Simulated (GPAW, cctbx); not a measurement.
# Sr2Rh: what bonding does to one electron reflection, worked out

Sr2Rh, Fm-3m (no. 225), a = 7.3621 Å, b = 7.3621 Å, c = 7.3621 Å, α = 90.00°, β = 90.00°, γ = 90.00°.

| atom | mult. | x | y | z |
| --- | --- | --- | --- | --- |
| Rh1 | 4 | 0 | 0 | 0 |
| Sr1 | 8 | 1/4 | 3/4 | 3/4 |

The structure was built from the fluorite structure type, with a starting volume within about 10 % of a database entry's, and then relaxed; it need not be the stable form.

A DFT run (GPAW, PBE, 450 eV, 6×6×6 k-points, Fermi–Dirac width 0.1 eV) gives the static X-ray structure factor of 111 as 164.641 e for the conventional cell; superposed free atoms give 163.414 e. **Problem.** Find the Fourier component V of the crystal potential and the two-beam extinction distance at 200 kV in both cases.

## 1. Geometry

The cell volume is Ω = 399.03 Å³ and d(111) = 4.2505 Å, so g = 1/d = 0.2353 Å⁻¹.

## 2. The nuclei

Electrons feel nuclei as well as electrons, so the nuclear charges are summed with the same phases.

Phase sums Σ exp(2πi h·x), turned so that the total is real and positive: Rh +4.000, Sr 0.000. Then F_Z = 45 × (+4.000) + 38 × (0.000) = 180.00 e. The electron term has the same sign for this reflection.

## 3. Mott–Bethe

Poisson's equation, term by term, gives V = (e/4πε₀)(F_Z − F)/(πΩg²), with e/4πε₀ = 14.3996 V Å.

The prefactor is 14.3996 × 4.2505²/(π × 399.03) = 0.20753 V per electron. Free atoms: (180.00 − 163.414) × 0.20753 = 3.442 V. Crystal: (180.00 − 164.641) × 0.20753 = 3.187 V. F changes by +0.75 % and V by -7.4 %: the same 1.23 e is measured against F_Z − F = 16.6 e in place of F = 163.4 e.

## 4. Extinction distance

In the two-beam case ξ = 1/(λU) with U = 2γm₀eV/h², that is ξ = 150.41 V Å²/(γλV).

At 200 kV, λ = 0.02508 Å and γ = 1.3914. Free atoms: ξ = 1252 Å. Crystal: ξ = 1352 Å. The thickness fringes go as sin²(πt/ξ), so the two patterns slip by a quarter of a period when t|1/ξ₁ − 1/ξ₀| = 1/4, at t ≈ 423 nm. Thermal motion, absorption and many-beam coupling, left out here, change a real pattern.

## 5. Answer

V(111) is 3.19 V against 3.44 V, and ξ is 1352 against 1252 Å. Limits: static atoms, two beams.

Wall times of the underlying runs (Sr2Rh), all on 1 thread of Intel Xeon at 2.80GHz (Skylake/Cascade Lake), shared host:

| program | run | level | atoms | k-mesh | cutoff | wall time |
| --- | --- | --- | --- | --- | --- | --- |
| GPAW | relaxation | PBE | 3 | 4×4×4 | 570 eV | 2.2 min |
| GPAW | SCF and density | PBE | 3 | 6×6×6 | 450 eV | 78 s |
| cctbx | structure factors | – | – | – | – | 1.4 s |

Each time is that of one step. Some steps read the files of earlier runs, which need not all be listed here.
